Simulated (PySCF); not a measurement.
Gas-phase reaction: 3 Si2O2 + 4 ClO ⇌ 2 SiOCl2 + 4 SiO2

Energies from PySCF, thermal terms from the rigid-rotor harmonic-oscillator model, ideal gas at 1 bar. † marks an energy on the PBE0/def2-TZVP geometry and frequencies; other levels use their own. Open shells (unrestricted): ClO (multiplicity 2); the rest are closed-shell singlets. Spin-orbit splitting is ignored; it lowers the true energy and changes the entropy of ClO. Si2O2, SiOCl2: computed as isolated molecules; such fragments, hydroxides, amides, oligomers or adducts are transient or little studied in the gas.

PBE/def2-SVP gives ΔH°(298 K) = -1144 kJ.

### Question
What do BLYP/def2-TZVP†, PBE0/def2-QZVP†, PBE/def2-TZVP† give?

### Answer
BLYP/def2-TZVP†: -1157 kJ; PBE0/def2-QZVP†: -1067 kJ; PBE/def2-TZVP†: -1146 kJ. For scale, ΔH°(298 K) is -1144 kJ at this level, -1064 kJ at ωB97M-V/def2-TZVP†, and runs from -2767 to -1000 kJ over the 14 levels computed († marks an energy on the PBE0/def2-TZVP geometry).
